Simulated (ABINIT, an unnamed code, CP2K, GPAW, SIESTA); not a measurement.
Code comparison for BAs (P1, 2 atoms in the cell)

Band-structure calculation.

```
CELL_PARAMETERS angstrom
      0.00000     2.40963     2.40963
      2.40963     0.00000     2.40963
      2.40963     2.40963     0.00000
ATOMIC_POSITIONS crystal
  B  0.25612 0.24935 0.24682
  As 0.99388 0.00064 0.00318
```

Shared settings, as the unnamed code writes them: kpoints.mp_grid.grid = 9 9 9; scf.occupations.method = fixed. Potentials and cutoffs stand in the table.

| code | model | gap along the path (eV) | smallest direct gap (eV) | cutoff |
|---|---|---|---|---|
| ABINIT | PBE, PAW (JTH v2.0 PBE PAW) | 1.02 | 2.91 | 20 Ha |
| SIESTA | GGA PBE, numerical atomic orbitals TZP, PseudoDojo PBE standard norm-conserving potentials (rewritten from UPF to PSML) | 1.22 | 2.96 | grid 400 Ry |
| unnamed code | PBE, PAW files | 1.03 | 2.91 | default |
| CP2K | PBE, GPW, DZVP-MOLOPT-SR-GTH basis, GTH-PBE potentials (GTH_POTENTIALS) | 1.07 | 2.96 | grid 400 Ry |
| GPAW | PBE, GPAW PAW datasets PBE (gpaw-data 1.0.1) | 1.01 | 2.92 | 900 eV |

The spread over the programs that give each value: gap along the path within 0.21 eV; smallest direct gap within 0.05 eV.

SIESTA and CP2K use small atom-centred bases, whose incompleteness enters pressures, forces and empty levels differently from a plane-wave cutoff.

In the gap along the path, SIESTA stands apart from the plane-wave programs.

The starting cell comes from a database of computed structures (which also holds hypothetical and non-ambient phases and stackings), without a prior relaxation at this level. Its atoms were displaced at random from the sites of space group no. 216.

Left out of this page: Quantum ESPRESSO and Elk (not drawn, or without a comparable value).

Keys are those of the unnamed code.
